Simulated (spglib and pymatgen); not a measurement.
ZrP in P6₃/mmc

```cif
data_P4Zr4
_chemical_formula_sum 'Zr4 P4'
_space_group_name_H-M_alt 'P63/mmc'
_space_group_IT_number 194
_space_group_name_Hall '-P 6c 2c'
_cell_length_a 3.70871
_cell_length_b 3.70871
_cell_length_c 12.56778
_cell_angle_alpha 90.000
_cell_angle_beta 90.000
_cell_angle_gamma 120.000
loop_
_atom_site_label
_atom_site_type_symbol
_atom_site_symmetry_multiplicity
_atom_site_Wyckoff_symbol
_atom_site_fract_x
_atom_site_fract_y
_atom_site_fract_z
_atom_site_occupancy
Zr1 Zr 4 f 0.33333 0.66667 0.11585 1
P1 P 2 d 0.66667 0.33333 0.25000 1
P2 P 2 a 0.00000 0.00000 0.00000 1
```

Problem. What layers does a cut along (100) meet, and what is the surface unit cell?

Solution. Surface mesh 3.709 Å × 12.568 Å, angle 90.0°, area 46.61 Å². The stacking repeats (up to a lateral shift) every 3.212 Å. Layers (atoms within 0.1 Å grouped), per mesh:

| layer | height (Å) | atoms | gap to next (Å) |
|---|---|---|---|
| 1 | 0.00 | Zr2 P | 1.07 |
| 2 | 1.07 | P Zr2 | 1.07 |
| 3 | 2.14 | P2 | 1.07 |

Structure: Materials Project mp-11345, relaxed with DFT. Worked out with spglib and pymatgen to 0.01 Å.
